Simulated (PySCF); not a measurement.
Members of the series CXY, Y = methyl; each row names its spin state. Isolated molecules, 0 K electronic values unless said otherwise. One relaxed conformer stands for each flexible species; it need not be the lowest. Strings in code marks are SMILES.

Method: PBE-D3(BJ)/def2-TZVP // B3LYP-D3(BJ)/def2-TZVP in PySCF. 

| species | highest occupied spin orbital (eV) |
|---|---|
| X = silyl, multiplicity 3 (`[C](C)[SiH3]` (lower triplet)) | -5.00 |
| X = mercapto, multiplicity 3 (`C[C]S` (excited triplet; C–C–S–H torsion 93°)) | -4.66 |
| X = isocyano, multiplicity 3 (`[C-]#[N+][C]C` (near-degenerate triplet)) | -5.22 |
| X = H, multiplicity 3 (`C[CH]` (lower triplet)) | (withheld) |

Task: Complete the blanks.

Result: 
- X = H, multiplicity 3 (`C[CH]` (lower triplet)), highest occupied spin orbital (eV): -4.67
